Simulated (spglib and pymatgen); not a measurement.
**Tb₂NiAs₂ in P6₃/mmc**

Space group P6₃/mmc (No. 194); a = b = 4.089 Å, c = 14.331 Å, α = β = 90.00°, γ = 120.00°

```json
[
 {"atom": "Tb", "site": "4f", "symmetry": "3m.", "x": "0.3333", "y": "0.6667", "z": "0.1176"},
 {"atom": "Ni", "site": "2b", "symmetry": "-6m2", "x": "0.0000", "y": "0.0000", "z": "0.2500"},
 {"atom": "As", "site": "2a", "symmetry": "-3m.", "x": "0.0000", "y": "0.0000", "z": "0.0000"},
 {"atom": "As", "site": "2d", "symmetry": "-6m2", "x": "0.6667", "y": "0.3333", "z": "0.2500"}
]
```

Problem. What layers does a cut along (001) meet, and what is the surface unit cell?

Solution. Surface mesh 4.089 Å × 4.089 Å, angle 120.0°, area 14.48 Å². The stacking repeats (up to a lateral shift) every 14.331 Å. Layers (atoms within 0.1 Å grouped), per mesh:

| layer | height (Å) | atoms | gap to next (Å) |
|---|---|---|---|
| 1 | 0.00 | Tb | 1.68 |
| 2 | 1.68 | As | 1.68 |
| 3 | 3.37 | Tb | 1.90 |
| 4 | 5.27 | As Ni | 1.90 |
| 5 | 7.17 | Tb | 1.68 |
| 6 | 8.85 | As | 1.68 |
| 7 | 10.54 | Tb | 1.90 |
| 8 | 12.43 | As Ni | 1.90 |

The structure is the DFT-relaxed one (GGA, GGA+U or r2SCAN) of Materials Project entry mp-1079205. (spglib and pymatgen; tolerance 0.01 Å.)
